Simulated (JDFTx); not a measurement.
An input for JDFTx (a modified build) (BeRh(100), linear PCM (GLSSA13), water, 1 M NaCl; bohr, hartree) and the course of its log:

```
lattice \
  5.2305540431 0.0000000000 0.0000000000 \
  0.0000000000 5.2305540431 0.0000000000 \
  0.0000000000 0.0000000000 45.9203448284
coords-type Lattice
ion Be 0.0000000000 0.0000000000 -0.1596331549 0
ion Be 0.0000000000 0.0000000000 -0.0569524690 0
ion Be 0.0000000000 0.0000000000 0.0569524690 0
ion Be 0.0000000000 0.0000000000 0.1596331549 0
ion Rh 0.5000000000 0.5000000000 -0.1139049380 0
ion Rh 0.5000000000 0.5000000000 0.0000000000 0
ion Rh 0.5000000000 0.5000000000 0.1139049380 0
ion-species pseudo/be_pbe_v1.4.upf
ion-species pseudo/rh_pbe_v1.4.upf
elec-cutoff 20 100
elec-ex-corr gga-PBE
coulomb-interaction Slab 001
coulomb-truncation-embed 0 0 0
kpoint-folding 8 8 1
elec-smearing Fermi 0.01
elec-n-bands 43
target-mu -0.148467
electronic-scf nIterations 100 energyDiffThreshold 1e-07
fluid LinearPCM
pcm-variant GLSSA13
fluid-solvent H2O
fluid-cation Na+ 1
fluid-anion Cl- 1
fluid-minimize nIterations 400 knormThreshold 1e-12
wavefunction read f0.wfns
elec-initial-eigenvals f0.eigenvals
elec-initial-fillings read f0.fillings
fluid-initial-state f0.fluidState
dump-name f0_u4.$VAR
dump End State Ecomponents EigStats BandEigs Forces ElecDensity IonicPositions Fillings Kpoints Dtot FluidDebug BoundCharge FluidDensity
```

```
[one cycle in 5 is shown, and the last three; fluid-solver lines are left out]
	FillingsUpdate:  mu: -0.148467000  nElectrons: 59.124888
SCF: Cycle:  0   G: -290.064367397614433   dG: +2.194e+00   |Residual|: 1.610e-01   |deigs|: 1.695e-05
	FillingsUpdate:  mu: -0.148467000  nElectrons: 60.849912
SCF: Cycle:  5   G: -292.253974649172449   dG: +2.321e-03   |Residual|: 7.774e-03   |deigs|: 7.010e-04
	FillingsUpdate:  mu: -0.148467000  nElectrons: 60.722358
SCF: Cycle: 10   G: -292.230322779685537   dG: -6.001e-03   |Residual|: 1.977e-02   |deigs|: 3.291e-04
	FillingsUpdate:  mu: -0.148467000  nElectrons: 60.571688
SCF: Cycle: 15   G: -292.196427715446021   dG: -3.738e-02   |Residual|: 2.761e-02   |deigs|: 1.222e-03
	FillingsUpdate:  mu: -0.148467000  nElectrons: 60.607010
SCF: Cycle: 20   G: -292.195559147706319   dG: -1.593e-01   |Residual|: 2.777e-02   |deigs|: 2.934e-03
	FillingsUpdate:  mu: -0.148467000  nElectrons: 60.634701
SCF: Cycle: 25   G: -292.225600580059165   dG: -1.341e-02   |Residual|: 2.035e-02   |deigs|: 1.171e-03
	FillingsUpdate:  mu: -0.148467000  nElectrons: 60.339154
SCF: Cycle: 30   G: -292.109754487909242   dG: +9.300e-02   |Residual|: 4.293e-02   |deigs|: 2.853e-03
	FillingsUpdate:  mu: -0.148467000  nElectrons: 60.357608
SCF: Cycle: 35   G: -292.108881035560387   dG: +3.238e-02   |Residual|: 4.270e-02   |deigs|: 7.840e-04
	FillingsUpdate:  mu: -0.148467000  nElectrons: 60.398674
SCF: Cycle: 40   G: -292.119492837147050   dG: +6.578e-03   |Residual|: 4.088e-02   |deigs|: 2.604e-04
	FillingsUpdate:  mu: -0.148467000  nElectrons: 60.377020
SCF: Cycle: 45   G: -292.122679216137612   dG: -7.197e-02   |Residual|: 4.094e-02   |deigs|: 1.094e-03
	FillingsUpdate:  mu: -0.148467000  nElectrons: 60.650558
SCF: Cycle: 50   G: -292.237263778342708   dG: -4.151e-02   |Residual|: 1.716e-02   |deigs|: 2.401e-03
	FillingsUpdate:  mu: -0.148467000  nElectrons: 60.521230
SCF: Cycle: 55   G: -292.180204209177077   dG: -2.623e-03   |Residual|: 3.079e-02   |deigs|: 1.586e-03
	FillingsUpdate:  mu: -0.148467000  nElectrons: 60.444354
SCF: Cycle: 60   G: -292.128582617838049   dG: -7.358e-03   |Residual|: 3.951e-02   |deigs|: 3.265e-04
	FillingsUpdate:  mu: -0.148467000  nElectrons: 60.468472
SCF: Cycle: 65   G: -292.172337537061821   dG: +3.683e-02   |Residual|: 3.287e-02   |deigs|: 2.092e-03
	FillingsUpdate:  mu: -0.148467000  nElectrons: 60.395251
SCF: Cycle: 70   G: -292.134487943985050   dG: -1.798e-01   |Residual|: 3.930e-02   |deigs|: 3.316e-03
	FillingsUpdate:  mu: -0.148467000  nElectrons: 60.049221
SCF: Cycle: 75   G: -291.910768661143322   dG: +2.740e-01   |Residual|: 6.614e-02   |deigs|: 5.743e-03
	FillingsUpdate:  mu: -0.148467000  nElectrons: 59.758873
SCF: Cycle: 80   G: -291.615927653865015   dG: +1.808e-01   |Residual|: 9.022e-02   |deigs|: 1.634e-03
	FillingsUpdate:  mu: -0.148467000  nElectrons: 60.279263
SCF: Cycle: 85   G: -292.003919601642224   dG: +1.184e-01   |Residual|: 5.491e-02   |deigs|: 1.836e-03
	FillingsUpdate:  mu: -0.148467000  nElectrons: 60.168553
SCF: Cycle: 90   G: -291.987634424055955   dG: +3.867e-02   |Residual|: 5.796e-02   |deigs|: 7.552e-04
	FillingsUpdate:  mu: -0.148467000  nElectrons: 60.500544
SCF: Cycle: 95   G: -292.175672728112204   dG: +5.920e-03   |Residual|: 3.186e-02   |deigs|: 5.783e-04
	FillingsUpdate:  mu: -0.148467000  nElectrons: 60.550341
SCF: Cycle: 97   G: -292.199723972487845   dG: -4.004e-01   |Residual|: 2.702e-02   |deigs|: 5.297e-03
	FillingsUpdate:  mu: -0.148467000  nElectrons: 60.570237
SCF: Cycle: 98   G: -292.213680181190227   dG: -1.396e-02   |Residual|: 2.400e-02   |deigs|: 1.248e-03
	FillingsUpdate:  mu: -0.148467000  nElectrons: 60.548913
SCF: Cycle: 99   G: -292.204314513781014   dG: +9.366e-03   |Residual|: 2.624e-02   |deigs|: 8.517e-04
SCF: None of the convergence criteria satisfied after 100 iterations.
IonicMinimize: Iter:   0  G: -292.204314513781014  |grad|_K:  0.000e+00
IonicMinimize: Converged (|grad|_K<1.000000e-04).
```

This run gave no converged result. The electronic loop ended without meeting its threshold, so the last energy, electron count and forces aren't results.
